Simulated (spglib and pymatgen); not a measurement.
K₂SnHgSe₄: one structure

```yaml
crystal:
  lattice:
    - [-4.11885, 4.11885, 3.56926]
    - [4.11885, -4.11885, 3.56926]
    - [4.11885, 4.11885, -3.56926]
  atoms:
    - { symbol: K, position: [0.50000, 0.00000, 0.50000] }
    - { symbol: K, position: [0.00000, 0.50000, 0.50000] }
    - { symbol: Sn, position: [0.50000, 0.50000, 0.00000] }
    - { symbol: Hg, position: [0.00000, 0.00000, 0.00000] }
    - { symbol: Se, position: [0.90182, 0.55938, 0.00000] }
    - { symbol: Se, position: [0.44062, 0.44062, 0.34244] }
    - { symbol: Se, position: [0.55938, 0.90182, 0.00000] }
    - { symbol: Se, position: [0.09818, 0.09818, 0.65756] }
```

Question: Give the reciprocal lattice vectors (with 2π) and the volume of the Brillouin zone.

Answer: rows in 1/Å:
```
0.0000  0.7627  0.8802
0.7627  0.0000  0.8802
0.7627  0.7627  0.0000
```

Zone volume 1.024 Å⁻³.

Question: How many irreducible k-points remain of a Γ-centred 6×6×6 mesh, with time reversal?

Answer: 30 of 216.

Coordinates from mp-568968 of the Materials Project (computed, not measured). Worked out with spglib and pymatgen to 0.01 Å.
